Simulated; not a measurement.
Some atoms of an NVE trajectory of InP (zinc blende), cell In32P32, with the crystal as the starting point, above the temperature where the real material decomposes or loses its volatile element at ambient pressure [in the run: it stayed crystalline; mean temperature 1154 K (target 1230 K); density 4.54 g/cm³, volume +5 % from the start crystal's]; time step 2.0 fs, velocity Verlet. These are r2SCAN (plane waves, PAW) values and carry that method's errors. On the run's last frame a denser k-mesh moved the forces by 0.027 eV/Å rms, the static pressure by -0.18 GPa and the free energy by -53 meV/atom, which is about how far such values are converged.

| atom | mass (u) | x y z (Å) | v (Å/fs) | F (eV/Å) |
|---|---|---|---|---|
| P3 | 30.974 | 4.61548 1.49213 1.39151 | -0.008209 0.005356 0.005764 | -0.5645 0.5283 0.9171 |
| P4 | 30.974 | 4.35255 4.69330 4.97972 | 0.006066 0.001266 -0.015478 | 0.5880 -0.8047 -1.8927 |
| In7 | 114.818 | 3.08267 -0.12553 2.78223 | -0.002210 -0.000615 0.000589 | 0.0761 1.1214 0.3906 |
| P18 | 30.974 | 1.31623 10.58089 1.59184 | -0.002230 0.004628 -0.010964 | -0.6158 -0.4981 -0.3509 |
| In22 | 114.818 | -0.11802 8.94874 3.12328 | -0.002448 0.001401 -0.003608 | -0.4096 0.0582 -0.3401 |
| P35 | 30.974 | 10.29427 1.70557 1.57662 | 0.003397 -0.000260 0.006659 | -0.7024 -0.5803 -0.9071 |
| P50 | 30.974 | 7.45973 10.29561 1.46772 | -0.007235 0.002929 -0.008754 | 0.1545 0.4609 0.0558 |
| In63 | 114.818 | 8.75688 6.05907 9.31119 | -0.001323 0.001065 0.006314 | -0.1350 -0.3877 -1.6414 |

**Question.** Give their positions one step later.

**Answer.** x' = x + vΔt + FΔt²/(2m), with 1 eV/(Å·u) = 0.0096485 Å/fs².
```csv
atom,x' y' z' (Å)
P3,4.59871 1.50318 1.40361
P4,4.36505 4.69533 4.94758
In7,3.07826 -0.12657 2.78347
P18,1.31138 10.58983 1.56969
In22,-0.12298 8.95155 3.11601
P35,10.30063 1.70469 1.58937
P50,7.44536 10.30175 1.45025
In63,8.75421 6.06113 9.32354
```
